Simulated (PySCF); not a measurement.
Gas-phase reaction: CHF2 + CH4 ⇌ 2 CH2F + H

Method: PySCF energies plus ideal-gas RRHO corrections (1 bar). † marks an energy on the PBE0/def2-TZVP geometry and frequencies; other levels use their own. MP2 freezes the core. 6-31G* has spherical d functions here. Open shells (unrestricted): CHF2 (multiplicity 2), CH2F (multiplicity 2), H (multiplicity 2); the rest are closed-shell singlets. B3LYP is the form with VWN-RPA correlation. CHF2, CH2F: computed as isolated molecules; such fragments, hydroxides, amides, oligomers or adducts are transient or little studied in the gas. MP2 isn't extrapolated to the basis-set limit.

```json
[
 {"level": "B3LYP/6-31G*", "ΔH°(298 K), kJ": "…"},
 {"level": "B3LYP/def2-TZVP†", "ΔH°(298 K), kJ": "464"},
 {"level": "MP2/def2-SVP†", "ΔH°(298 K), kJ": "…"},
 {"level": "PBE/def2-SVP", "ΔH°(298 K), kJ": "470"},
 {"level": "PBE0/def2-TZVP", "ΔH°(298 K), kJ": "461"},
 {"level": "r2SCAN/def2-TZVP†", "ΔH°(298 K), kJ": "…"},
 {"level": "ωB97X-V/def2-TZVP†", "ΔH°(298 K), kJ": "473"}
]
```

Question: Fill in the missing entries.

Answer: 
- B3LYP/6-31G*, ΔH°(298 K), kJ: 481
- MP2/def2-SVP†, ΔH°(298 K), kJ: 466
- r2SCAN/def2-TZVP†, ΔH°(298 K), kJ: 459
